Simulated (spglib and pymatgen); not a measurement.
The cell below is in an arbitrary setting: basis, origin, orientation and order of atoms are not standard.

```yaml
crystal:
  lattice:
    - [2.40852, -0.08617, 7.80382]
    - [-4.61194, -3.18698, 1.38821]
    - [0.41350, -4.04456, 4.10178]
  atoms:
    - { symbol: Co, position: [0.66244, 0.12984, 0.72708] }
    - { symbol: F, position: [0.91250, 0.62996, 0.22696] }
    - { symbol: F, position: [0.41238, 0.62972, 0.22720] }
    - { symbol: F, position: [0.91250, 0.12984, 0.22696] }
    - { symbol: F, position: [0.41238, 0.12984, 0.72708] }
    - { symbol: F, position: [0.91250, 0.12984, 0.72708] }
    - { symbol: F, position: [0.41238, 0.12984, 0.22720] }
    - { symbol: Zr, position: [0.16244, 0.12984, 0.72708] }
```

Q: Find the space group, the conventional cell and the occupied Wyckoff positions.

A: Cubic, point group m-3m, Pearson symbol cF32; the primitive cell holds 8 atoms. Sites, in one of the equivalent choices of origin:

Space group Fm-3m (No. 225); a = 8.168 Å, b = 8.168 Å, c = 8.168 Å, α = 90.00°, β = 90.00°, γ = 90.00°

| atom | site | symmetry | x | y | z |
|---|---|---|---|---|---|
| Zr | 4b | m-3m | 0.5000 | 0.5000 | 0.5000 |
| Co | 4a | m-3m | 0.0000 | 0.0000 | 0.0000 |
| F | 24e | 4m.m | 0.0000 | 0.0000 | 0.2501 |

Coordinates from mp-554222 of the Materials Project (computed, not measured). (spglib and pymatgen; tolerance 0.01 Å.)
